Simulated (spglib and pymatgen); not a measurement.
```cif
data_Cd3Se6Zn3
_chemical_formula_sum 'Zn3 Cd3 Se6'
_space_group_name_H-M_alt 'R3m :H'
_space_group_IT_number 160
_space_group_name_Hall 'R 3 -2"'
_cell_length_a 4.22495
_cell_length_b 4.22495
_cell_length_c 20.75051
_cell_angle_alpha 90.000
_cell_angle_beta 90.000
_cell_angle_gamma 120.000
loop_
_atom_site_label
_atom_site_type_symbol
_atom_site_symmetry_multiplicity
_atom_site_Wyckoff_symbol
_atom_site_fract_x
_atom_site_fract_y
_atom_site_fract_z
_atom_site_occupancy
Zn1 Zn 3 a 0.00000 0.00000 0.50020 1
Cd1 Cd 3 a 0.00000 0.00000 0.99917 1
Se1 Se 3 a 0.00000 0.00000 0.86965 1
Se2 Se 3 a 0.00000 0.00000 0.38098 1
```

Q: List the strongest reflections for Cu Kα radiation (λ = 1.54184 Å).

A: Simulated powder pattern, Cu Kα, λ = 1.54184 Å (kinematic, ideal powder, no thermal factors, no anomalous dispersion; the 30 strongest lines at most, above 1 %, up to 2θ = 90°):

| 2θ (°) | d (Å) | I/Imax (%) | hkl |
|---|---|---|---|
| 12.80 | 6.917 | 2.9 | (0003) |
| 24.71 | 3.603 | 2.9 | (1 0 -1 1) |
| 25.76 | 3.458 | 32 | (0006) |
| 25.82 | 3.451 | 100 | (0 1 -1 2) |
| 32.63 | 2.745 | 3.8 | (0 1 -1 5) |
| 39.11 | 2.303 | 3.3 | (1 0 -1 7) |
| 42.73 | 2.116 | 48 | (0 1 -1 8) |
| 42.81 | 2.112 | 50 | (1 1 -2 0) |
| 50.57 | 1.805 | 15 | (1 0 -1 10) |
| 50.63 | 1.803 | 29 | (1 1 -2 6) |
| 50.67 | 1.802 | 15 | (2 0 -2 2) |
| 62.08 | 1.495 | 15 | (2 0 -2 8) |
| 63.60 | 1.463 | 1.3 | (1 0 -1 13) |
| 68.28 | 1.374 | 5.0 | (0 1 -1 14) |
| 68.36 | 1.372 | 5.9 | (0 2 -2 10) |
| 68.44 | 1.371 | 12 | (1 2 -3 2) |
| 78.20 | 1.222 | 6.9 | (1 0 -1 16) |
| 78.36 | 1.220 | 15 | (1 2 -3 8) |
| 78.41 | 1.220 | 8.0 | (3 0 -3 0) |
| 83.54 | 1.157 | 1.8 | (1 1 -2 15) |
| 83.94 | 1.153 | 1.0 | (0 0 0 18) |
| 84.04 | 1.152 | 2.8 | (2 0 -2 14) |
| 84.12 | 1.151 | 6.7 | (2 1 -3 10) |
| 84.17 | 1.150 | 6.4 | (3 0 -3 6)+(0 3 -3 6) |

The structure is the DFT-relaxed one (GGA, GGA+U or r2SCAN) of Materials Project entry mp-1215486. (spglib and pymatgen; tolerance 0.01 Å.)
